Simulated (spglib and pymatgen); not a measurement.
Space group P-3m1 (No. 164); a = b = 6.0607 Å, c = 17.3086 Å, α = β = 90.00°, γ = 120.00°

| atom | site | symmetry | x | y | z |
|---|---|---|---|---|---|
| Ba | 2d | 3m. | 0.6667 | 0.3333 | 0.3218 |
| Ba | 2d | 3m. | 0.6667 | 0.3333 | 0.1077 |
| Ba | 2c | 3m. | 0.0000 | 0.0000 | 0.3932 |
| Ba | 1a | -3m. | 0.0000 | 0.0000 | 0.0000 |
| Al | 3f | .2/m. | 0.5000 | 0.5000 | 0.5000 |
| Al | 6i | .m. | 0.1616 | 0.3232 | 0.2163 |
| Al | 2d | 3m. | 0.3333 | 0.6667 | 0.3464 |
| Al | 2d | 3m. | 0.3333 | 0.6667 | 0.0998 |

**Question.** Decompose the zone-centre vibrations into irreducible representations and say which are IR or Raman active.

**Answer.** Point group -3m, 20 atoms in the primitive cell, 60 modes. Γ = 7A1g + A2g + 8Eg + 2A1u + 10A2u + 12Eu. Acoustic: A2u + Eu. IR active: 9A2u + 11Eu. Raman active: 7A1g + 8Eg. Silent: A2g + 2A1u. (Labels as in phonopy's character tables, standard setting.)

**Question.** Which tensor components does the point group allow?

**Answer.** Point group: -3m
Centre of inversion: yes
Chiral (Sohncke) group: no
Spontaneous polarisation: forbidden
Dielectric tensor: 2 independent; non-zero ε11, ε22, ε33
Piezoelectric tensor: all zero
Elastic tensor: 6 independent; non-zero C11, C12, C13, C14, C22, C23, C24, C33, C44, C55, C56, C66

(Cartesian frame: a along x, b in the xy plane; Voigt indices.)

Structure: Materials Project mp-1952, relaxed with DFT. (spglib and pymatgen; tolerance 0.01 Å.)
